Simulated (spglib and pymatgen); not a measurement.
**Er$_{5}$Bi$_{3}$ in Pnma**

Space group Pnma (No. 62); a = 11.895 Å, b = 9.353 Å, c = 8.200 Å, α = 90.00°, β = 90.00°, γ = 90.00°

```
atom  site  symmetry       x       y       z
----  ----  --------  ------  ------  ------
Er      8d         1  0.4353  0.0638  0.1891
Er      4c       .m.  0.2269  0.7500  0.3284
Er      4c       .m.  0.0054  0.7500  0.0199
Er      4c       .m.  0.2090  0.2500  0.3397
Bi      4c       .m.  0.0279  0.2500  0.6015
Bi      8d         1  0.1753  0.0080  0.0619
```

Question: Generate every atomic position in the conventional cell.

Answer: 32 atoms, in fractional coordinates:

```json
[
 {"atom": "Er", "x": "0.0647", "y": "0.5638", "z": "0.6891"},
 {"atom": "Er", "x": "0.0647", "y": "0.9362", "z": "0.6891"},
 {"atom": "Er", "x": "0.4353", "y": "0.0638", "z": "0.1891"},
 {"atom": "Er", "x": "0.4353", "y": "0.4362", "z": "0.1891"},
 {"atom": "Er", "x": "0.5647", "y": "0.5638", "z": "0.8109"},
 {"atom": "Er", "x": "0.5647", "y": "0.9362", "z": "0.8109"},
 {"atom": "Er", "x": "0.9353", "y": "0.0638", "z": "0.3109"},
 {"atom": "Er", "x": "0.9353", "y": "0.4362", "z": "0.3109"},
 {"atom": "Er", "x": "0.2269", "y": "0.7500", "z": "0.3284"},
 {"atom": "Er", "x": "0.2731", "y": "0.2500", "z": "0.8284"},
 {"atom": "Er", "x": "0.7269", "y": "0.7500", "z": "0.1716"},
 {"atom": "Er", "x": "0.7731", "y": "0.2500", "z": "0.6716"},
 {"atom": "Er", "x": "0.0054", "y": "0.7500", "z": "0.0199"},
 {"atom": "Er", "x": "0.4946", "y": "0.2500", "z": "0.5199"},
 {"atom": "Er", "x": "0.5054", "y": "0.7500", "z": "0.4801"},
 {"atom": "Er", "x": "0.9946", "y": "0.2500", "z": "0.9801"},
 {"atom": "Er", "x": "0.2090", "y": "0.2500", "z": "0.3397"},
 {"atom": "Er", "x": "0.2910", "y": "0.7500", "z": "0.8397"},
 {"atom": "Er", "x": "0.7090", "y": "0.2500", "z": "0.1603"},
 {"atom": "Er", "x": "0.7910", "y": "0.7500", "z": "0.6603"},
 {"atom": "Bi", "x": "0.0279", "y": "0.2500", "z": "0.6015"},
 {"atom": "Bi", "x": "0.4721", "y": "0.7500", "z": "0.1015"},
 {"atom": "Bi", "x": "0.5279", "y": "0.2500", "z": "0.8985"},
 {"atom": "Bi", "x": "0.9721", "y": "0.7500", "z": "0.3985"},
 {"atom": "Bi", "x": "0.1753", "y": "0.0080", "z": "0.0619"},
 {"atom": "Bi", "x": "0.1753", "y": "0.4920", "z": "0.0619"},
 {"atom": "Bi", "x": "0.3247", "y": "0.5080", "z": "0.5619"},
 {"atom": "Bi", "x": "0.3247", "y": "0.9920", "z": "0.5619"},
 {"atom": "Bi", "x": "0.6753", "y": "0.0080", "z": "0.4381"},
 {"atom": "Bi", "x": "0.6753", "y": "0.4920", "z": "0.4381"},
 {"atom": "Bi", "x": "0.8247", "y": "0.5080", "z": "0.9381"},
 {"atom": "Bi", "x": "0.8247", "y": "0.9920", "z": "0.9381"}
]
```

The structure is the DFT-relaxed one (GGA, GGA+U or r2SCAN) of Materials Project entry mp-1201625. (spglib and pymatgen; tolerance 0.01 Å.)
